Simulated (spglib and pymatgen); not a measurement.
HoSiPd2 in Pnma

Space group Pnma (No. 62); a = 7.2770 Å, b = 6.9296 Å, c = 5.4959 Å, α = β = γ = 90.00°

| atom | site | symmetry | x | y | z |
|---|---|---|---|---|---|
| Ho | 4c | .m. | 0.0285 | 0.2500 | 0.6423 |
| Si | 4c | .m. | 0.3777 | 0.2500 | 0.3577 |
| Pd | 8d | 1 | 0.1777 | 0.0518 | 0.0932 |

Task: Decompose the zone-centre vibrations into irreducible representations and say which are IR or Raman active.

Result: Point group mmm, 16 atoms in the primitive cell, 48 modes. Γ = 7Ag + 5B1g + 7B2g + 5B3g + 5Au + 7B1u + 5B2u + 7B3u. Acoustic: B1u + B2u + B3u. IR active: 6B1u + 4B2u + 6B3u. Raman active: 7Ag + 5B1g + 7B2g + 5B3g. Silent: 5Au. (Labels as in phonopy's character tables, standard setting.)

The structure is the DFT-relaxed one (GGA, GGA+U or r2SCAN) of Materials Project entry mp-1105686. By spglib and pymatgen, symprec 0.01 Å.
